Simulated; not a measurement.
# Relaxation of the atoms of TlF3 (R32, 8 atoms in the cell) at several settings

```
CELL_PARAMETERS angstrom
      3.06794     1.77127     5.18157
     -3.06794     1.77127     5.18157
      0.00000    -3.54255     5.18157
ATOMIC_POSITIONS crystal
  Tl 0.23700 0.23700 0.23700
  Tl 0.76300 0.76300 0.76300
  F  0.43000 0.57000 0.00000
  F  0.00000 0.43000 0.57000
  F  0.57000 0.00000 0.43000
  F  0.07000 0.93000 0.50000
  F  0.50000 0.07000 0.93000
  F  0.93000 0.50000 0.07000
```

Base: PBE. Its settings: basis.ecutwfc = 420 eV; kpoints.mp_grid.grid = 4 4 4; kpoints.mp_grid.shift = 0.5 0.5 0.5; hamiltonian.xc = pbe; hamiltonian.pseudopotentials = {kind: paw} (the program's default PAW files); scf.occupations.method = methfessel_paxton; scf.occupations.width = 0.1 eV. Starting volume 21.12 Å³ per atom.

Each line gives the change from the base single point and the result:

- atoms moved at random; scf.convergence.dr2_threshold: default (1e-07 eV) → 0.001 eV; relax: default → atoms; relax.f_tol: default → 0.03 eV/Å: pressure -2.51 GPa; largest force (vector length) 0.018 eV/Å; relaxation steps 3; free energy against the base single point -84.6 meV/atom.
- atoms moved at random; relax: default → atoms; relax.f_tol: default → 0.03 eV/Å: pressure -2.49 GPa; largest force (vector length) 0.009 eV/Å; relaxation steps 4; free energy against the base single point -84.7 meV/atom.
- atoms moved at random; relax: default → atoms; relax.f_tol: default → 0.1 eV/Å: pressure -2.48 GPa; largest force (vector length) 0.009 eV/Å; relaxation steps 3; free energy against the base single point -84.7 meV/atom.

The starting cell was generated: these elements placed on a structure prototype, without a prior relaxation; it need not be a known phase or ordering of this composition. In the base run, forces exceed 1 eV/Å. The program's pressure includes its estimate of the finite-basis (Pulay) stress.

Keys are those of the program.
